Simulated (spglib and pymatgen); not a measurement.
HfOs in Pm-3m

Space group Pm-3m (No. 221); a = b = c = 3.2435 Å, α = β = γ = 90.00°

| atom | site | symmetry | x | y | z |
|---|---|---|---|---|---|
| Hf | 1a | m-3m | 0.0000 | 0.0000 | 0.0000 |
| Os | 1b | m-3m | 0.5000 | 0.5000 | 0.5000 |

**Question.** Describe the stacking of atomic layers parallel to (001) and the surface mesh of an ideal cut.

**Answer.** Surface mesh 3.243 Å × 3.243 Å, angle 90.0°, area 10.52 Å². The stacking repeats (up to a lateral shift) every 3.243 Å. Layers (atoms within 0.1 Å grouped), per mesh:

```json
[
 {"layer": "1", "height (Å)": "0.00", "atoms": "Os", "gap to next (Å)": "1.62"},
 {"layer": "2", "height (Å)": "1.62", "atoms": "Hf", "gap to next (Å)": "1.62"}
]
```

The structure is the DFT-relaxed one (GGA, GGA+U or r2SCAN) of Materials Project entry mp-11452. By spglib and pymatgen, symprec 0.01 Å.
